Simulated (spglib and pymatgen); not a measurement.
## Ba7Al4Sb9 in Pmmn

Space group Pmmn, origin choice 1 (No. 59); a = 10.895 Å, b = 18.382 Å, c = 7.270 Å, α = β = γ = 90.00°

| atom | site | symmetry | x | y | z |
|---|---|---|---|---|---|
| Ba | 4e | m.. | 0.0000 | 0.2844 | 0.5464 |
| Ba | 8g | 1 | 0.2249 | 0.3756 | 0.0483 |
| Ba | 2a | mm2 | 0.0000 | 0.0000 | 0.5904 |
| Al | 4e | m.. | 0.0000 | 0.1256 | 0.2408 |
| Al | 4f | .m. | 0.3239 | 0.0000 | 0.4394 |
| Sb | 8g | 1 | 0.2095 | 0.1297 | 0.4509 |
| Sb | 4e | m.. | 0.0000 | 0.2401 | 0.0229 |
| Sb | 2b | mm2 | 0.0000 | 0.5000 | 0.2928 |
| Sb | 2b | mm2 | 0.5000 | 0.0000 | 0.1688 |
| Sb | 2a | mm2 | 0.0000 | 0.0000 | 0.0499 |

Problem. How many optical modes are there at Γ, of which symmetry, and which show in IR and Raman spectra?

Solution. Point group mmm, 40 atoms in the primitive cell, 120 modes. Γ = 18Ag + 10B1g + 15B2g + 17B3g + 10Au + 18B1u + 17B2u + 15B3u. Acoustic: B1u + B2u + B3u. IR active: 17B1u + 16B2u + 14B3u. Raman active: 18Ag + 10B1g + 15B2g + 17B3g. Silent: 10Au. (Labels as in phonopy's character tables, standard setting.)

Problem. Can this crystal be polar, piezoelectric or chiral, and how many independent tensor components has it?

Solution. 
| Property | Result |
|---|---|
| Point group | mmm |
| Centre of inversion | yes |
| Chiral (Sohncke) group | no |
| Spontaneous polarisation | forbidden |
| Dielectric tensor | 3 independent; non-zero ε11, ε22, ε33 |
| Piezoelectric tensor | all zero |
| Elastic tensor | 9 independent; non-zero C11, C12, C13, C22, C23, C33, C44, C55, C66 |

(Cartesian frame: a along x, b in the xy plane; Voigt indices.)

Structure: Materials Project mp-1195461, relaxed with DFT. Worked out with spglib and pymatgen to 0.01 Å.
